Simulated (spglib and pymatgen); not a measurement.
## Fe2B2O5 structure problem

```
CELL_PARAMETERS angstrom
      3.21179     0.00000     0.00000
     -0.16878     6.17751     0.00000
     -0.04263    -2.30076     9.01310
ATOMIC_POSITIONS crystal
  Fe 0.75900 0.63700 0.89910
  Fe 0.24100 0.36300 0.10090
  Fe 0.24890 0.79550 0.64120
  Fe 0.75110 0.20450 0.35880
  B  0.65730 0.12690 0.83180
  B  0.34270 0.87310 0.16820
  B  0.30220 0.32290 0.64470
  B  0.69780 0.67710 0.35530
  O  0.23370 0.08670 0.17800
  O  0.76630 0.91330 0.82200
  O  0.74380 0.31080 0.94340
  O  0.25620 0.68920 0.05660
  O  0.74640 0.47300 0.26040
  O  0.25360 0.52700 0.73960
  O  0.23760 0.27680 0.49690
  O  0.76240 0.72320 0.50310
  O  0.56730 0.85580 0.29700
  O  0.43270 0.14420 0.70300
```

### Question
Compute the reciprocal basis b1, b2, b3 (a_i·b_j = 2π δ_ij).

### Answer
rows in 1/Å:
```
1.9563  0.0534  0.0229
0.0000  1.0171  0.2596
0.0000  0.0000  0.6971
```

Zone volume 1.387 Å⁻³.

### Question
Reduce the Γ-centred 10×6×4 Monkhorst–Pack mesh by symmetry and time reversal: how many points are left?

### Answer
124 of 240.

Structure: Materials Project mp-19333, relaxed with DFT. Worked out with spglib and pymatgen to 0.01 Å.
